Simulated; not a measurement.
# Rb2VF6 (started from the K2PtCl6 type) (Fm-3m): how robust is the cRPA U?

Wanted: the sensitivity and cost of U and J for Rb2VF6 (started from the K2PtCl6 type) (Fm-3m).

Calculated with an electronic-structure code; constrained RPA on LDA, plane waves, PAW.

The structure was built from a prototype and need not be the compound's stable phase.

## (1) Set-up

The structure is cubic, space group Fm-3m (No. 225). Conventional cell: a = 8.209 Å, b = 8.209 Å, c = 8.209 Å, α = 90.00°, β = 90.00°, γ = 90.00°. Rb has 12 F at 2.91 Å nearest. Nearest to V lie 6 F at 1.83 Å. Nearest to F lie 1 V at 1.83 Å and 4 Rb at 2.91 Å. Farther neighbours and most contacts between anions are not listed.

The structure was relaxed with LDA. The structure type comes from a generator and need not be one that this composition takes. The structure was generated from a model, not taken from a measurement. The runs that relaxed it are not among those shown. The program's search for lower electronic states was switched off, so nothing shows that the state found is the lowest. The default PAW set here is soft_2. Its files were made with PBE.

## (2) Base: V t2g, bands v1 to c2, 4×4×4 mesh, medium accuracy

Constrained RPA screens the interaction with every transition except those inside the target bands, which a later many-body model would treat itself.

Contents of input.yaml:

```yaml
crystal:
  lattice:
    - [0.0, 4.10450203, 4.10450203]
    - [4.10450203, 0.0, 4.10450203]
    - [4.10450203, 4.10450203, 0.0]
  atoms:
    - { symbol: Rb, position: [0.25, 0.25, 0.25] }
    - { symbol: Rb, position: [0.75, 0.75, 0.75] }
    - { symbol: V, position: [0.0, 0.0, 0.0] }
    - { symbol: F, position: [0.2224657198, 0.2224657198, 0.7775342802] }
    - { symbol: F, position: [0.7775342802, 0.7775342802, 0.2224657198] }
    - { symbol: F, position: [0.2224657198, 0.7775342802, 0.2224657198] }
    - { symbol: F, position: [0.7775342802, 0.2224657198, 0.7775342802] }
    - { symbol: F, position: [0.7775342802, 0.2224657198, 0.2224657198] }
    - { symbol: F, position: [0.2224657198, 0.7775342802, 0.7775342802] }
kpoints:
  mp_grid: { grid: [8, 8, 8] }
hamiltonian:
  xc: lda
scf:
  occupations: { method: gaussian, width: 0.08 }
  n_extra_bands: 19
  max_iter: 150
  lower_state_search: "off"
output:
  crpa:
    kmesh: [4, 4, 4]
    target_bands: [v1, c2]
    projections: [{ species: V, l: d, shell: 3, orbitals: [dxz, dyz, dxy] }]
  local_orbitals:
    kmesh: [8, 8, 8]
    orbitals: [{ species: V, l: d, shell: 3, orbitals: [dxz, dyz, dxy] }]
    window: { bands: [v1, c2] }
    seedname: lo
```

Command:

```bash
dft run input.yaml --threads 4 --pin off --max-ram 14745MiB --backend cpu --events-out ev --progress --plain --runs-dir out
```

Numbers of over 12 decimals in the logs are rounded to 6 here.

What it wrote:

```text
scf.n_extra_bands = 19 over 37 filled bands (N_el = 73.0): the run solves 56 bands
Engine: dft, aarch64-unknown-linux-gnu
Pseudopotentials: kind: paw
Pseudopotential: Rb, paw, valence charge 9, recommended cutoff 420 eV (normal), Rb.paw
Pseudopotential: V, paw, valence charge 13, recommended cutoff 420 eV (normal), V.paw
Pseudopotential: F, paw, valence charge 7, recommended cutoff 420 eV (normal), F.paw
Functional definition: SPW92
  exchange = slater_x
  correlation = pw_c
Crystal: 9 atoms, lattice volume = 138.297 Å³
Basis set: ecut = 420 eV, 2733 PW (Γ)
Bands: 56, of which v1, the nominal top of the filled ones, is band 37 counted from 1 (36 counted from 0)
Symmetry: 48 space group operations
Space group: Fm-3m (ITA 225), of the structure as read, at distance tolerance 5.2e-5 Å
k-points: 29 of 512
Non-local potential: Rb, projectors of the file, l = 0: 3, l = 1: 2, l = 2: 2
Non-local potential: V, projectors of the file, l = 0: 3, l = 1: 2, l = 2: 3, l = 3: 1
Non-local potential: F, projectors of the file, l = 0: 2, l = 1: 2, l = 2: 1
PAW form: soft (Blöchl's): semilocal exchange-correlation on the pseudo side does not see the compensation charge
PAW frozen core: Rb, regenerated for the run's functional, and the local potential with it (the file was generated under x = pbe(κ = 0.804, μ = 0.219515), c = pbe(β = 0.066725))
PAW frozen core: V, regenerated for the run's functional, and the local potential with it (the file was generated under x = pbe(κ = 0.804, μ = 0.219515), c = pbe(β = 0.066725))
PAW frozen core: F, regenerated for the run's functional, and the local potential with it (the file was generated under x = pbe(κ = 0.804, μ = 0.219515), c = pbe(β = 0.066725))
PAW one-centre angular grid: Rb, 110 points (default); XC on 64 Gauss nodes
PAW one-centre angular grid: V, 590 points (default); XC on 64 Gauss nodes
PAW one-centre angular grid: F, 110 points (default); XC on 64 Gauss nodes
Initial density: superposition of atomic densities (neutral atoms: chi_scale 0, normalization atom), corrected by the library's trained network
Initial wavefunctions: pseudopotential atomic-orbital guess
Functional: x = slater, c = lda
SCF iter   1: F=—  HF=-13974.247236 eV  |F-HF|=—  |Δ(HF+E_count)|=         —  Δρ=1.79e-2  dr2=3.22e-1  ethr=1.77e-3  ⟨swp⟩=6.0  Hψ=6829  notcnv=0  defer=151
preconditioner: auto → LDOS  [metal: Δε(μ)=0.011 eV  Ē_g=17.811 eV  σ=0.080 eV  W_gap=0.08  n_scr=26 (ndim 8)  ℏωp=25.5 eV  f_vac=0.125  D(μ)=20.50/eV (n_scr^D=330)  β→1.0]
SCF iter   2: F=—  HF=-13974.173386 eV  |F-HF|=—  |Δ(HF+E_count)|=   7.38e-2  Δρ=7.69e-3  dr2=4.85e-2  ethr=4.40e-4  ⟨swp⟩=2.0  Hψ=2717  notcnv=0  defer=276
[...]
SCF iter   8: F=-13974.162962 eV  HF=-13974.162962 eV  |F-HF|=1.27e-8  |Δ(HF+E_count)|=   6.22e-7  Δρ=1.04e-5  dr2=8.08e-8  ethr=1.37e-10  ⟨swp⟩=9.7  Hψ=7766  notcnv=0
SCF 1 converged in 8 iterations: F = -13974.162962 eV  dr2 = 8.08e-8
[...]
NSCF: frozen V_eff on 32 k-points
NSCF: frozen V_eff on 8 k-points
[...]
cRPA screening: q 1/64
cRPA screening: q 2/64
cRPA screening: q 10/64 (q-point 3)
cRPA screening: q 14/64 (q-point 6)
cRPA screening: q 20/64 (q-point 7)
cRPA screening: q 44/64 (q-point 8)
cRPA screening: q 56/64 (q-point 11)
cRPA screening: q 59/64 (q-point 28)
SCF converged after 8 iterations
Free energy (F): -13974.162962 eV
Harris-Foulkes:  -13974.162962 eV  (|F-HF|=1.27e-8)
Internal energy: -13974.094846 eV  (E = F + TS)
E sigma→0 (E₀):  -13974.128904 eV
Entropy (-TS):   -0.068116 eV (-7.568 meV/atom)
Fermi energy:    5.867917 eV
--- Per-component energies (eV) ---
  E_band       = -663.387670
  E_kinetic    = 1953.603589
  E_local      = -6970.838927  (includes V_loc(G=0)·N_el)
  E_nonlocal   = 763.070015
  E_hartree    = 2654.221410
  E_xc         = -856.311651
  E_vxc        = -1044.593263  (∫ρ·V_xc dr)
  E_paw        = -7229.347559  (= ΣΔE_a)
  E_vpaw       = -673.082743  (= ΣTr[D̂ρ^β])
  E_aug_tail   = 0.012341  (compensation charges beyond the density's cutoff)
  E_ewald      = -4290.072241
  E_core_change = 1.568178  (= ΣΔE_core)
  E_smearing   = -0.068116  (= −TS)
  E_closure    = 0.000000  (closes the sum)
  Σ components = -13974.162962   (vs F -13974.162962, Δ=0.00e0)
--- Band table (eV; the first three rows and the last of 29) ---
  k-point 0: bands = [... 33 lower, 1.4401, 1.4401, 1.4401, 5.8946, 5.8946, 5.8946, 8.8842, 8.8842, ... 15 higher]
  k-point 1: bands = [... 33 lower, 1.4217, 1.4217, 1.4252, 5.8970, 5.9028, 5.9028, 8.8678, 8.8678, ... 15 higher]
  k-point 2: bands = [... 33 lower, 1.3731, 1.3731, 1.3861, 5.9024, 5.9214, 5.9214, 8.8301, 8.8301, ... 15 higher]
  k-point 28: bands = [... 33 lower, 1.1499, 1.3087, 1.3087, 5.9183, 5.9183, 6.0118, 8.5515, 8.8267, ... 15 higher]
--- cRPA (band scheme, projected local orbitals): target bands 37..39 (1-based), 3 Wannier function(s), 4×4×4 mesh, 78 bands' worth read of 83 solved, ecut_chi 136.0 eV, v(q+G=0) probe_charge, pair densities all_electron ---
  bands read: the sum over 78 bands ends inside a degenerate multiplet in 15 slots, whose members it reads at an even weight; the widest, k=0: bands 78 to 79 (counted from 1) at 1/2 each
  χ-basis size per q: N_G = 468..531
  window electrons = 1.0000, filled by tetrahedron_uncorrected; constrained ε̄⁻¹(q = 0, 0) head = 0.435822; min gauge Gram eig = 0.7835
  Kanamori averages over each shell's own Wannier functions (sites counted from 0, functions from 1):
    Site 2, 3D, 3 of 5 d orbitals (Wannier functions 1, 2, 3; wannier90's mr 2, 3, 5):
      screened: U = 6.2314 eV, U' = 5.2369 eV, J = 0.4647 eV
      screened, to within: U = 1.8e-2 eV, U' = 1.8e-2 eV, J = 7.5e-4 eV
      bare: V = 17.5731 eV, V' = 16.2483 eV, J = 0.6178 eV
  Hermiticity witness max|P − P†| over intra, direct and exchange elements: 1.07e-14 eV (screened), 7.34e-26 eV (bare)
  Reality witness max|Im| over intra, direct and exchange elements: 1.72e-20 eV (screened), 4.64e-20 eV (bare)
```

Elapsed: 83 s, on 4 threads of Arm Neoverse V1, shared host; peak memory 1 GiB.

Numbers from this step:

| Quantity | Value |
| --- | --- |
| U | 6.231 eV |
| U prime (inter-orbital) | 5.237 eV |
| J | 0.4647 eV |
| bare V | 17.57 eV |
| bare J | 0.6178 eV |
| stated bound on U | 0.01733 eV |
| U over bare V | 0.3546 |
| electrons in the window | 1.000 |
| head of the constrained inverse dielectric matrix | 0.4358 |
| least eigenvalue of the projection's overlap | 0.7835 |
| target functions | 3 |
| bands in the sums | 78 |
| r.m.s. miss of the model bands | 3.40e-5 eV |
| width of the target bands | 0.1829 eV |
| weight of the projected orbitals in the window | 0.7891 |

On the V t2g shell, screening brings the on-site interaction from 17.6 eV down to U = 6.23 eV.

## (3) Changed: 2×2×2 mesh

input.yaml: that of step 2 with these lines changed.

```diff
@@ -26,9 +26,4 @@
   crpa:
-    kmesh: [4, 4, 4]
+    kmesh: [2, 2, 2]
     target_bands: [v1, c2]
     projections: [{ species: V, l: d, shell: 3, orbitals: [dxz, dyz, dxy] }]
-  local_orbitals:
-    kmesh: [8, 8, 8]
-    orbitals: [{ species: V, l: d, shell: 3, orbitals: [dxz, dyz, dxy] }]
-    window: { bands: [v1, c2] }
-    seedname: lo
```

What it wrote:

```text
[...]
Crystal: 9 atoms, lattice volume = 138.297 Å³
Basis set: ecut = 420 eV, 2733 PW (Γ)
Bands: 56, of which v1, the nominal top of the filled ones, is band 37 counted from 1 (36 counted from 0)
Symmetry: 48 space group operations
[...]
k-points: 29 of 512
[...]
SCF iter   1: F=—  HF=-13974.247236 eV  |F-HF|=—  |Δ(HF+E_count)|=         —  Δρ=1.79e-2  dr2=3.22e-1  ethr=1.77e-3  ⟨swp⟩=6.0  Hψ=6829  notcnv=0  defer=151
[...]
SCF iter   8: F=-13974.162962 eV  HF=-13974.162962 eV  |F-HF|=1.27e-8  |Δ(HF+E_count)|=   6.22e-7  Δρ=1.04e-5  dr2=8.08e-8  ethr=1.37e-10  ⟨swp⟩=9.7  Hψ=7766  notcnv=0
SCF 1 converged in 8 iterations: F = -13974.162962 eV  dr2 = 8.08e-8
[...]
NSCF: frozen V_eff on 3 k-points
[...]
cRPA screening: q 1/8
cRPA screening: q 2/8
cRPA screening: q 6/8 (q-point 4)
SCF converged after 8 iterations
Free energy (F): -13974.162962 eV
[...]
Internal energy: -13974.094846 eV  (E = F + TS)
E sigma→0 (E₀):  -13974.128904 eV
Entropy (-TS):   -0.068116 eV (-7.568 meV/atom)
Fermi energy:    5.867917 eV
[...]
--- Band table (eV; the first three rows and the last of 29) ---
  k-point 0: bands = [... 33 lower, 1.4401, 1.4401, 1.4401, 5.8946, 5.8946, 5.8946, 8.8842, 8.8842, ... 15 higher]
  k-point 1: bands = [... 33 lower, 1.4217, 1.4217, 1.4252, 5.8970, 5.9028, 5.9028, 8.8678, 8.8678, ... 15 higher]
  k-point 2: bands = [... 33 lower, 1.3731, 1.3731, 1.3861, 5.9024, 5.9214, 5.9214, 8.8301, 8.8301, ... 15 higher]
  k-point 28: bands = [... 33 lower, 1.1499, 1.3087, 1.3087, 5.9183, 5.9183, 6.0118, 8.5515, 8.8267, ... 15 higher]
[...]
χ-basis size per q: N_G = 468..531
[...]
Site 2, 3D, 3 of 5 d orbitals (Wannier functions 1, 2, 3; wannier90's mr 2, 3, 5):
      screened: U = 6.2755 eV, U' = 5.2808 eV, J = 0.4647 eV
      screened, to within: U = 1.7e-2 eV, U' = 1.7e-2 eV, J = 7.7e-4 eV
      bare: V = 17.6298 eV, V' = 16.3053 eV, J = 0.6177 eV
[...]
```

The job ended after 13 s (4 threads; peak memory 0.76 GiB).

Numbers from this step:

```
U                                                 : 6.275 eV
U prime (inter-orbital)                           : 5.281 eV
J                                                 : 0.4647 eV
bare V                                            : 17.63 eV
bare J                                            : 0.6177 eV
stated bound on U                                 : 0.01686 eV
U over bare V                                     : 0.3560
electrons in the window                           : 1.000
head of the constrained inverse dielectric matrix : 0.4324
least eigenvalue of the projection's overlap      : 0.7835
target functions                                  : 3
bands in the sums                                 : 78
width of the target bands                         : 0.1829 eV
weight of the projected orbitals in the window    : 0.7891
```

On the V t2g shell, screening brings the on-site interaction from 17.6 eV down to U = 6.28 eV.

## (4) Changed: smooth pair densities

input.yaml: that of step 3 with these lines changed.

```diff
@@ -26,4 +26,5 @@
   crpa:
-    kmesh: [2, 2, 2]
+    kmesh: [4, 4, 4]
     target_bands: [v1, c2]
     projections: [{ species: V, l: d, shell: 3, orbitals: [dxz, dyz, dxy] }]
+    pair_densities: pseudo
```

What it wrote:

```text
[...]
Crystal: 9 atoms, lattice volume = 138.297 Å³
Basis set: ecut = 420 eV, 2733 PW (Γ)
Bands: 56, of which v1, the nominal top of the filled ones, is band 37 counted from 1 (36 counted from 0)
Symmetry: 48 space group operations
[...]
k-points: 29 of 512
[...]
χ-basis size per q: N_G = 468..531
[...]
Site 2, 3D, 3 of 5 d orbitals (Wannier functions 1, 2, 3; wannier90's mr 2, 3, 5):
      screened: U = 6.2598 eV, U' = 5.2314 eV, J = 0.4802 eV
      screened, to within: U = 7.5e-3 eV, U' = 7.5e-3 eV, J = 1.8e-4 eV
      screened, sum over states alone: U = 6.7046 eV, U' = 5.4965 eV, J = 0.5664 eV
      bare: V = 17.5731 eV, V' = 16.2483 eV, J = 0.6178 eV
[...]
[key lines of the parts left out:]
SCF converged after 8 iterations
Free energy (F): -13974.162962 eV
Fermi energy:    5.867917 eV
```

Elapsed: 1.7 min, on 4 threads; peak memory 0.94 GiB; 6.7 min of CPU time.

This step gave:

```yaml
u: 6.260 eV
u_prime_inter_orbital: 5.231 eV
j: 0.4802 eV
bare_v: 17.57 eV
bare_j: 0.6178 eV
stated_bound_on_u: 0.007493 eV
u_over_bare_v: 0.3562
electrons_in_the_window: 1.000
head_of_the_constrained_inverse_dielectric_matrix: 0.4361
least_eigenvalue_of_the_projection_s_overlap: 0.7835
target_functions: 3
bands_in_the_sums: 78
width_of_the_target_bands: 0.1829 eV
weight_of_the_projected_orbitals_in_the_window: 0.7891
```

On the V t2g shell, screening brings the on-site interaction from 17.6 eV down to U = 6.26 eV.

## (5) Changed: accuracy high

input.yaml: that of step 4 with these lines changed.

```diff
@@ -29,2 +29,2 @@
     projections: [{ species: V, l: d, shell: 3, orbitals: [dxz, dyz, dxy] }]
-    pair_densities: pseudo
+    accuracy: high
```

What it wrote:

```text
[...]
Crystal: 9 atoms, lattice volume = 138.297 Å³
Basis set: ecut = 420 eV, 2733 PW (Γ)
Bands: 56, of which v1, the nominal top of the filled ones, is band 37 counted from 1 (36 counted from 0)
Symmetry: 48 space group operations
[...]
k-points: 29 of 512
[...]
k-point 28: bands = [... 33 lower, 1.1499, 1.3087, 1.3087, 5.9183, 5.9183, 6.0118, 8.5515, 8.8267, ... 15 higher]
[...]
χ-basis size per q: N_G = 468..531
[...]
Site 2, 3D, 3 of 5 d orbitals (Wannier functions 1, 2, 3; wannier90's mr 2, 3, 5):
      screened: U = 6.2331 eV, U' = 5.2385 eV, J = 0.4648 eV
      screened, to within: U = 8.5e-4 eV, U' = 8.5e-4 eV, J = 5.9e-5 eV
      bare: V = 17.5731 eV, V' = 16.2483 eV, J = 0.6178 eV
[...]
[key lines of the parts left out:]
SCF converged after 8 iterations
Free energy (F): -13974.162962 eV
Fermi energy:    5.867917 eV
```

It took 2.3 min on 4 threads; peak memory 1.1 GiB.

This step gave:

```
U                                                 : 6.233 eV
U prime (inter-orbital)                           : 5.239 eV
J                                                 : 0.4648 eV
bare V                                            : 17.57 eV
bare J                                            : 0.6178 eV
stated bound on U                                 : 8.49e-4 eV
U over bare V                                     : 0.3547
electrons in the window                           : 1.000
head of the constrained inverse dielectric matrix : 0.4358
least eigenvalue of the projection's overlap      : 0.7835
target functions                                  : 3
bands in the sums                                 : 78
width of the target bands                         : 0.1829 eV
weight of the projected orbitals in the window    : 0.7891
```

On the V t2g shell, screening brings the on-site interaction from 17.6 eV down to U = 6.23 eV.

## (6) Changed: orbitals of another atom

input.yaml: that of step 5 with these lines changed.

```diff
@@ -28,3 +28,2 @@
     target_bands: [v1, c2]
-    projections: [{ species: V, l: d, shell: 3, orbitals: [dxz, dyz, dxy] }]
-    accuracy: high
+    projections: [{ species: F, l: p }]
```

What it wrote:

```text
Error: invalid value for `output.crpa.projections`: 18 orbital(s) selected but the target window spans 3 band(s); name one orbital per band of it
```

It took 0.1 s on 4 threads; peak memory 0.089 GiB.

The run ended with an error.

The program's message: “Error: invalid value for `output.crpa.projections`: 18 orbital(s) selected but the target window spans 3 band(s); name one orbital per band of it”

The fault put into this input: trial orbitals that do not match the target bands.

(Part 1 of 2 ends here.)

[Paths, hosts, dates, memory and timing lines, banners, echoed tables and standing remarks are left out of the program output.]

[Logs are printed without paths, hosts, clocks, repeated set-up lines and the standing remarks that a program may print on its own settings, such as how far it seeks lower states.]

[Runs of the session that timed out or met a known fault of the program may be left out.]

[Hosts, paths, dates, database ids (printed as entryN), source tags and the programs' standing remarks are cut or masked in the printed files.]
